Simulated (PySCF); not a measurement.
Gas-phase reaction: 4 OH + 3 Ge2O2 → 5 GeO2 + GeH4

Energies from PySCF (xtb for GFN2), thermal terms from the rigid-rotor harmonic-oscillator model, ideal gas at 1 bar. † marks an energy on the PBE0/def2-TZVP geometry and frequencies; other levels use their own. 6-31G* has spherical d functions here. Open shells (unrestricted): OH (multiplicity 2, electronic degeneracy 4); the rest are closed-shell singlets. GFN2 has no spin-polarisation term. Spin-orbit splitting is ignored; it lowers the true energy and changes the entropy of OH. B3LYP is the form with VWN-RPA correlation. Ge: all electrons, no relativistic terms. Ge2O2, GeO2: computed as isolated molecules; such fragments, hydroxides, amides, oligomers or adducts are transient or little studied in the gas. The harmonic model lacks anharmonicity and excited electronic states, which grow with temperature; levels with a mode under 35 cm⁻¹ are left out.

ΔH° and ΔS° at 298 K: B3LYP/6-31G* 439 kJ, -186 J/K; BLYP/def2-TZVP† 186 kJ, -189 J/K; GFN2-xTB -332 kJ, -201 J/K.

Question: With the heat capacities included, give log10 K (1 bar) at 800, 1000, 1200, 1600, 2000 K from B3LYP/6-31G*, BLYP/def2-TZVP†, GFN2-xTB.

Answer: 
```
T (K)  B3LYP/6-31G*  BLYP/def2-TZVP†  GFN2-xTB
-----  ------------  ---------------  --------
800           -38.6            -22.3      10.7
1000          -32.9            -19.9       6.3
1200          -29.1            -18.3       3.4
1600          -24.2            -16.2      -0.1
2000          -21.2            -14.8      -2.2
```
